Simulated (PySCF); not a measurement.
C3H12AlN, neutral, multiplicity 1. Atoms are numbered in the order given.

```xyz
17

Al     0.0000     0.0000     0.2464
C     -1.6966     0.9795     0.5796
H     -1.6945     2.0061     0.1682
H     -1.8831     1.0872     1.6638
H     -2.5846     0.4644     0.1682
C      1.6966     0.9795     0.5796
H      1.6945     2.0061     0.1682
H      2.5846     0.4644     0.1682
H      1.8831     1.0872     1.6638
C      0.0000    -1.9590     0.5796
H      0.0000    -2.1744     1.6638
H      0.8901    -2.4705     0.1682
H     -0.8901    -2.4705     0.1682
N      0.0000     0.0000    -1.8512
H      0.8243    -0.4759    -2.2257
H      0.0000     0.9518    -2.2257
H     -0.8243    -0.4759    -2.2257
```
Charge 0, spin multiplicity 1.

Coordinates come from a B3LYP-D3(BJ)/def2-SVP optimisation. The isomer is the one that the SMILES or the coordinates give; other isomers of the formula were not compared. The values are those of a single conformer.

Computed with PySCF with PBE0/pcSseg-1.

GIAO shieldings, no solvent; atoms alike by connectivity are averaged. δ = σ(ref) − σ: ¹³C against TMS (σ = 186.3 ppm); ¹H against TMS (σ = 31.56 ppm); ¹⁵N against NH3 (σ = 267.4 ppm), references at their B3LYP-D3(BJ)/def2-TZVP geometries, non-relativistic.

```tsv
atoms	nucleus	count	δ (ppm)
C2, C6, C10	¹³C	3	___
H15, H16, H17	¹H	3	___
H3, H4, H5, H7, H8, H9, H11, H12, H13	¹H	9	-0.57
N14	¹⁵N	1	37.8
```

Problem. Some entries are withheld; supply them. (Estimate from the structure and the level; the computed values follow.)

Solution. 
- C2, C6, C10, δ (ppm): -9.4
- H15, H16, H17, δ (ppm): 1.85
